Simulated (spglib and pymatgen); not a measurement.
A powder of Er3(In2Co)2 is hexagonal.

Simulated powder pattern, Cu Kα, λ = 1.54184 Å (kinematic, ideal powder, no thermal factors, no anomalous dispersion; the 18 strongest lines at most, above 1 %, up to 2θ = 90°):

```
2θ (°)  I/Imax (%)
------  ----------
22.75          6.1
28.18          7.5
33.94          100
35.07           62
36.52           55
39.96           32
43.46           22
48.49          9.8
50.97           16
55.24           16
59.53          7.2
60.50           11
63.38           22
65.51           28
66.66           13
72.99          5.8
74.12          6.3
84.89          7.3
```

Q: Index the lines and give the lattice centring and cell parameters.

A: Centring P, a = 7.8163 Å, b = 7.8163 Å, c = 3.5834 Å, α = 90.00°, β = 90.00°, γ = 120.00°. Lines: 22.75° (1 1 -2 0), 28.18° (1 0 -1 1), 33.94° (1 1 -2 1), 35.07° (1 2 -3 0)+(2 1 -3 0), 36.52° (2 0 -2 1), 39.96° (3 0 -3 0), 43.46° (2 1 -3 1)+(1 2 -3 1), 48.49° (3 1 -4 0)+(1 3 -4 0), 50.97° (0002), 55.24° (3 1 -4 1)+(1 3 -4 1), 59.53° (2 3 -5 0)+(3 2 -5 0), 60.50° (4 0 -4 1), 63.38° (1 2 -3 2)+(2 1 -3 2), 65.51° (2 3 -5 1)+(3 2 -5 1), 66.66° (3 0 -3 2), 72.99° (3 1 -4 2)+(1 3 -4 2), 74.12° (4 2 -6 0)+(2 4 -6 0), 84.89° (1 1 -2 3). The structure behind the pattern has space group P-6 (No. 174); the lines alone need not fix it.

Structure: Materials Project mp-1205952, relaxed with DFT. Analysis: spglib and pymatgen, 0.01 Å.
